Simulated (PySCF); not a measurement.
Computed properties of difluoro(methoxymethyl)borane (C2H5BF2O), SMILES COCB(F)F

difluoro(methoxymethyl)borane (C₂H₅BF₂O), SMILES COCB(F)F. The structure is a stationary point at r2SCAN-D4/def2-SVP. The values are those of a single conformer. All values are computed for the isolated molecule unless a solvent is named; none is compared with measurement here.

**Structure.** The optimised structure has Cs symmetry. All 27 harmonic modes at r2SCAN-D4/def2-SVP (PySCF) are real, so it is a minimum. With heavy atoms numbered as in [CH3:1][O:2][CH2:3][B:4]([F:5])[F:6], the shortest bond between them is B4–F6 at 1.317 Å and the longest C3–B4 at 1.567 Å.

**Vibrations.** The strongest infrared lines (harmonic, unscaled, degenerate partners summed) lie at 1211 cm⁻¹ (232 km/mol, H 30 %, C 28 %, O 24 %, B 12 %), 1447 cm⁻¹ (217 km/mol, B 49 %, H 32 %, F 15 %), 1423 cm⁻¹ (169 km/mol, H 58 %, B 20 %, C 17 %). The softest mode is at 71 cm⁻¹ and the zero-point energy is 49.7 kcal/mol.

**Electronic structure.** PBE0/def2-TZVP (PySCF) places the frontier levels at -7.82 and 0.28 eV, a gap of 8.10 eV, and gives a dipole moment of 2.41 D and a mean polarisability of 42.7 bohr³. PBE/def2-TZVP (PySCF) at the same geometry gives -6.20 and -0.81 eV, so its gap is 2.71 eV narrower. An orbital gap is neither the optical nor the fundamental gap.

**Excitations.** TDA-M06-2X/def2-SVPD (PySCF) has S1 at 7.39 eV (168 nm, f = 0.030, weak); the most intense of the 10 singlets computed lies at 9.18 eV (f = 0.05). T1 (TDA) is at 7.27 eV, 0.12 eV under S1. TDA-PBE/def2-SVPD (PySCF) puts S1 at 5.43 eV. No vertical singlet excitation falls in the visible range (under 3.1 eV).

**NMR.** GIAO shifts at B3LYP/pcSseg-1 (PySCF) (non-relativistic, atoms alike by connectivity averaged): ¹³C from 63.6 to 66.2 ppm against TMS; ¹H from 3.4 to 3.6 ppm against TMS; ¹⁹F at -81.7 ppm against CFCl3; ¹¹B at 17.4 ppm against BF3.
